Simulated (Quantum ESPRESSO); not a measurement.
**Worked example: self-consistent single point of TlP2H5O8 (P1, 32 atoms in the cell) in Quantum ESPRESSO**

Method of the run: LDA (PZ), GBRV 1.5 ultrasoft (LDA) pseudopotentials (plane waves; Quantum ESPRESSO 7.5).

Input as run:

```fortran
&control
    calculation = 'scf'
    prefix = 'run'
    outdir = './tmp'
    pseudo_dir = './'
    tprnfor = .true.
    tstress = .true.
/
&system
    ibrav = 0
    nat = 32
    ntyp = 4
    ecutwfc = 40
    ecutrho = 200
    occupations = 'smearing'
    smearing = 'marzari-vanderbilt'
    degauss = 0.0036749
/
&electrons
    conv_thr = 1.0d-10
    mixing_beta = 0.4
/
ATOMIC_SPECIES
O     15.9990  o_lda_v1.2.uspp.F.UPF
H      1.0080  h_lda_v1.4.uspp.F.UPF
P     30.9738  p_lda_v1.5.uspp.F.UPF
Tl   204.3800  tl_lda_v1.2.uspp.F.UPF
ATOMIC_POSITIONS crystal
O     0.2628290000    0.4289950000    0.9256390000
O     0.5647070000    0.7421560000    0.5763100000
O     0.7389500000    0.5717130000    0.0794990000
O     0.4342310000    0.2621600000    0.4246910000
H     0.3763530000    0.2925400000    0.5177120000
H     0.7025390000    0.6261980000    0.9802480000
H     0.6311330000    0.7030950000    0.4818490000
H     0.2953990000    0.3740420000    0.0168150000
P     0.2616190000    0.3675630000    0.3063020000
P     0.6240630000    0.7449530000    0.1941110000
P     0.7381330000    0.6262550000    0.6920220000
P     0.3740110000    0.2617520000    0.8048300000
O     0.0415300000    0.3175030000    0.3253490000
O     0.6788710000    0.9509520000    0.1756480000
O     0.9561840000    0.6818560000    0.6809720000
O     0.3161180000    0.0468520000    0.8216040000
O     0.2746670000    0.3450840000    0.6680240000
O     0.6524790000    0.7254180000    0.8309890000
O     0.7289140000    0.6502030000    0.3332340000
O     0.3474760000    0.2640370000    0.1651630000
H     0.3042070000    0.7041590000    0.2515750000
H     0.7007350000    0.3051620000    0.7505180000
H     0.9150720000    0.4480220000    0.3252830000
H     0.5479440000    0.0849400000    0.1735340000
H     0.0785100000    0.5510750000    0.6741520000
H     0.4500680000    0.9222530000    0.8250190000
O     0.2189110000    0.6173960000    0.3281260000
O     0.3749670000    0.7798670000    0.1731940000
O     0.7822370000    0.3816770000    0.6691280000
O     0.6276380000    0.2205300000    0.8292470000
Tl    0.0016640000    0.0005380000    0.0024240000
Tl   -0.0021590000    0.0010510000    0.4967900000
K_POINTS automatic
3 3 2  1 1 1
CELL_PARAMETERS angstrom
   5.1535000000    -3.8740000000     0.0000000000
   5.1535000000     3.8740000000     0.0000000000
  -1.8005470000     0.0000000000     9.4387980000
```

Log, with long lists cut:

```
     G-vector sticks info
     --------------------
     sticks:   dense  smooth     PW     G-vecs:    dense   smooth      PW
     Sum        2271    1827    499               121529    86965   12657

     bravais-lattice index     =            0
     lattice parameter (alat)  =      12.1834  a.u.
     unit-cell volume          =    2543.3445 (a.u.)^3
     number of atoms/cell      =           32
     number of atomic types    =            4
     number of electrons       =       152.00
     number of Kohn-Sham states=           91
     kinetic-energy cutoff     =      40.0000  Ry
     charge density cutoff     =     200.0000  Ry
     scf convergence threshold =      1.0E-10
     mixing beta               =       0.4000
     number of iterations used =            8  plain     mixing
     Exchange-correlation= SLA  PZ   NOGX NOGC
                           (   1   1   0   0   0   0   0)

     crystal axes: (cart. coord. in units of alat)
               a(1) = (   0.799339  -0.600881   0.000000 )
               a(2) = (   0.799339   0.600881   0.000000 )
               a(3) = (  -0.279276   0.000000   1.464014 )

     reciprocal axes: (cart. coord. in units 2 pi/alat)
               b(1) = (  0.625517 -0.832112  0.119324 )
               b(2) = (  0.625517  0.832112  0.119324 )
               b(3) = ( -0.000000  0.000000  0.683053 )

     ./o_lda_v1.2.uspp.F.UPF
     Pseudo is Ultrasoft + core correction, Zval =  6.0
     Using radial grid of  737 points,  5 beta functions with:
     Q(r) pseudized with  8 coefficients,  rinner =    0.900   0.900   0.900
                                                       0.900   0.900

     ./h_lda_v1.4.uspp.F.UPF
     Pseudo is Ultrasoft, Zval =  1.0
     Using radial grid of  615 points,  2 beta functions with:
     Q(r) pseudized with  8 coefficients,  rinner =    0.700

     ./p_lda_v1.5.uspp.F.UPF
     Pseudo is Ultrasoft + core correction, Zval =  5.0
   [... lines left out ...]
        32        Tl     tau(  32) = (  -0.1396270   0.0019288   0.7273076  )

     number of k points=     9  Marzari-Vanderbilt smearing, width (Ry)=  0.0037
                       cart. coord. in units 2pi/alat
        k(    1) = (   0.2085057   0.0000000   0.2105380), wk =   0.2222222
        k(    2) = (   0.2085057   0.0000000  -0.1309888), wk =   0.2222222
        k(    3) = (  -0.2085057  -0.5547413   0.1309888), wk =   0.2222222
        k(    4) = (  -0.2085057  -0.5547413  -0.2105380), wk =   0.2222222
        k(    5) = (  -0.0000000  -0.2773707   0.1707634), wk =   0.2222222
        k(    6) = (  -0.6255170   0.0000000   0.0514396), wk =   0.2222222
        k(    7) = (   0.2085057  -0.5547413  -0.1309888), wk =   0.2222222
        k(    8) = (   0.2085057  -0.5547413   0.2105380), wk =   0.2222222
        k(    9) = (   0.0000000  -0.2773707  -0.1707634), wk =   0.2222222

     Dense  grid:   121529 G-vectors     FFT dimensions: (  60,  60,  81)

     Smooth grid:    86965 G-vectors     FFT dimensions: (  50,  50,  75)

     Initial potential from superposition of free atoms

     starting charge     151.9924, renormalised to     152.0000

     negative rho (up, down):  9.852E-02 0.000E+00
     Self-consistent Calculation

     iteration #  1     ecut=    40.00 Ry     beta= 0.40
     Davidson diagonalization with overlap
     ethr =  1.00E-02,  avg # of iterations =  3.8

     negative rho (up, down):  9.835E-02 0.000E+00

     total energy              =    -880.12612671 Ry
     estimated scf accuracy    <       5.39853166 Ry

     iteration #  2     ecut=    40.00 Ry     beta= 0.40
     Davidson diagonalization with overlap
     ethr =  3.55E-03,  avg # of iterations =  2.0

     negative rho (up, down):  9.806E-02 0.000E+00

     total energy              =    -881.39101215 Ry
     estimated scf accuracy    <       0.20461171 Ry

     iteration #  3     ecut=    40.00 Ry     beta= 0.40
     Davidson diagonalization with overlap
     ethr =  1.35E-04,  avg # of iterations = 11.7

     negative rho (up, down):  9.764E-02 0.000E+00

     total energy              =    -881.37474392 Ry
     estimated scf accuracy    <       0.07652403 Ry

   [... 10 blocks of this kind left out ...]

     iteration # 14     ecut=    40.00 Ry     beta= 0.40
     Davidson diagonalization with overlap
     ethr =  4.39E-13,  avg # of iterations =  2.0

     negative rho (up, down):  9.702E-02 0.000E+00

     total energy              =    -881.38875954 Ry
     estimated scf accuracy    <          1.1E-10 Ry

     iteration # 15     ecut=    40.00 Ry     beta= 0.40
     Davidson diagonalization with overlap
     ethr =  1.00E-13,  avg # of iterations =  3.0

     negative rho (up, down):  9.702E-02 0.000E+00
     End of self-consistent calculation

          k = 0.2085 0.0000 0.2105 ( 10877 PWs)   bands (ev):

   -19.2299 -19.0963 -18.8245 -18.7504 -17.2403 -17.1311 -17.0089 -16.9464
   -16.6881 -16.6133 -16.3887 -16.0831 -15.7952 -15.6114 -15.5268 -15.4023
    -7.7324  -7.4401  -7.1447  -7.0478  -7.0445  -7.0385  -7.0321  -6.9915
    -6.9869  -6.9824  -6.9730  -6.9670  -6.9408  -6.5630  -5.8817  -5.7178
    -5.6048  -5.5225  -5.3915  -5.0864  -4.3025  -4.0744  -3.2831  -3.2290
    -3.0223  -2.8023  -2.6220  -2.5267  -2.4994  -2.2588  -1.9543  -1.8483
    -1.7919  -1.6049  -1.4200  -1.2873  -1.1140  -1.0053  -0.8735  -0.6781
    -0.5784  -0.5208  -0.2742  -0.2596  -0.1795  -0.1467  -0.1232   0.1610
     0.1931   0.5478   0.5602   0.7121   0.7875   0.8387   0.9354   0.9696
     1.0373   1.1065   1.2114   1.3194   6.5920   6.7406   6.9649   7.6978
     7.7685   7.8592   9.0263   9.6752  10.1555  10.2588  10.3553  10.4320
    10.5813  10.6335  10.8582

          k = 0.2085 0.0000-0.1310 ( 10844 PWs)   bands (ev):

   -19.2329 -19.0924 -18.8179 -18.7579 -17.2359 -17.1514 -16.9901 -16.9479
   -16.6944 -16.6043 -16.3849 -16.0922 -15.8032 -15.5996 -15.5314 -15.4004
    -7.7564  -7.4091  -7.1172  -7.0518  -7.0455  -7.0374  -7.0279  -7.0149
    -6.9856  -6.9770  -6.9742  -6.9642  -6.9518  -6.5767  -5.8592  -5.7276
    -5.6169  -5.5216  -5.3958  -5.0845  -4.2290  -4.1397  -3.2784  -3.1998
    -2.9899  -2.9038  -2.6867  -2.6173  -2.2758  -2.2246  -2.0308  -1.8816
    -1.7542  -1.6328  -1.4776  -1.2260  -1.0435  -0.9753  -0.9396  -0.7084
    -0.5405  -0.4457  -0.3237  -0.2596  -0.1851  -0.1145  -0.0414   0.0420
     0.2395   0.4604   0.4895   0.7188   0.8124   0.8439   0.8953   0.9586
     1.0616   1.1393   1.2267   1.3392   6.5752   6.8336   7.0258   7.4506
     7.6360   8.1527   8.8961   9.7093  10.1026  10.1638  10.2953  10.4911
    10.6842  10.8612  10.9043

   [... 7 blocks of this kind left out ...]

     the Fermi energy is     3.6611 ev

!    total energy              =    -881.38875954 Ry
     estimated scf accuracy    <          2.4E-11 Ry
     smearing contrib. (-TS)   =       0.00000000 Ry
   [... lines left out ...]

     negative rho (up, down):  9.702E-02 0.000E+00

     Forces acting on atoms (cartesian axes, Ry/au):

     atom    1 type  1   force =     0.03180824    0.02948785   -0.09811081
     atom    2 type  1   force =     0.01146928   -0.02094655    0.00066952
     atom    3 type  1   force =    -0.00002648    0.00526174   -0.02894809
     atom    4 type  1   force =     0.00214853   -0.02307644   -0.04470218
     atom    5 type  2   force =    -0.01278272    0.01389864    0.06153647
     atom    6 type  2   force =    -0.00168205   -0.00832016   -0.00637609
   [... 21 lines left out ...]
     atom   28 type  1   force =     0.01787644    0.00045744    0.00679258
     atom   29 type  1   force =    -0.03382363   -0.02663156    0.00298720
     atom   30 type  1   force =    -0.02346490    0.03240869   -0.01979299
     atom   31 type  4   force =     0.00068838    0.00015598   -0.00235920
     atom   32 type  4   force =    -0.00213930   -0.00242164    0.00072822

     Total force =     0.341916     Total SCF correction =     0.000015

     negative rho (up, down):  9.702E-02 0.000E+00
          total   stress  (Ry/bohr**3)                   (kbar)     P=       -2.79
  -0.00007968   0.00012248  -0.00003603          -11.72       18.02       -5.30
   0.00012248   0.00004933  -0.00001628           18.02        7.26       -2.40
  -0.00003603  -0.00001628  -0.00002663           -5.30       -2.40       -3.92

   JOB DONE.
```

The run converged in 15 iterations.

The starting cell comes from a database of published, mostly measured structures (it also holds non-ambient and calculated ones), without a prior relaxation at this level. Its atoms were displaced at random from the sites of space group no. 15. Forces in this geometry exceed 1 eV/Å.

Cost on one core of a shared machine: roughly 6 min.
